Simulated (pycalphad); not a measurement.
# Effect of Cu content in Zn-Cu

Computed with pycalphad from the COST 507 light-alloy database (1999), at 1 atm. No gas phase is included, though pure Zn would boil below 1321 K. The data set is of 1999 and partly superseded. Phase fractions are per mole of atoms.

Question: One of these alloys has its liquidus at 1124 K, its solidus at 1112 K, and holds CUZN_GAMMA 0.50, ordered bcc (B2) 0.50 at 490 K. Which?
A. Zn-45.15Cu (at.%)
B. Zn-90.3Cu (at.%)
C. Zn-67.73Cu (at.%)
D. Zn-22.58Cu (at.%)

Answer: A, Zn-45.15Cu (at.%). The others: Zn-22.58Cu (at.%), liquidus 1006, solidus 873; Zn-67.73Cu (at.%), liquidus 1206, solidus 1175; Zn-90.3Cu (at.%), liquidus 1321, solidus 1308

Database names, with the compositions (at.%) that they take in these runs: CUZN_GAMMA: Zn 56-69 Cu 31-44.
